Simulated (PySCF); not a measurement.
Gas-phase reaction: 2 TiOCl₂ → TiCl₄ + TiO₂

Energies from PySCF, thermal terms from the rigid-rotor harmonic-oscillator model, ideal gas at 1 bar. 'Table' is the NASA 1993 thermochemical table (part measured, part estimated). After a fit of one offset per element over all species, the range-separated, M06-2X, PBE0/def2-QZVP and CCSD(T)/def2-TZVPP enthalpies, where run, lie to one side of the table for TiOCl₂ (-50 kJ/mol): a fault of the table's entry, another state or a shared error of the levels is possible; this was not checked at source. † marks an energy on the PBE0/def2-TZVP geometry and frequencies. MP2 and CCSD(T) freeze the core. All species are closed-shell singlets. B3LYP is the form with VWN-RPA correlation. For this reaction the table lies outside the span of B3LYP, M06-2X, MP2, PBE0, r2SCAN, ωB97M-V, ωB97X-V in their largest bases here; which side is off was not settled. MP2 isn't extrapolated to the basis-set limit. CCSD(T) isn't extrapolated to the basis-set limit. The table's entry may be an old estimate for TiOCl₂, TiO₂ (not checked at source). Warning, large T1 diagnostic: TiCl₄, TiO₂, TiOCl₂ (CCSD(T)/def2-SVP†).

| level | ΔH°(298 K), kJ |
|---|---|
| table | 22.5 |
| B3LYP/def2-TZVP† | 119.0 |
| BLYP/def2-TZVP† | ___ |
| CCSD(T)/def2-SVP† | ___ |
| HF/def2-TZVP† | ___ |
| M06-2X/def2-TZVP† | 141.8 |
| MP2/def2-TZVPP† | 157.3 |

Task: What belongs in the gaps?

Result: 
- BLYP/def2-TZVP†, ΔH°(298 K), kJ: 97.5
- CCSD(T)/def2-SVP†, ΔH°(298 K), kJ: 160.4
- HF/def2-TZVP†, ΔH°(298 K), kJ: 212.0
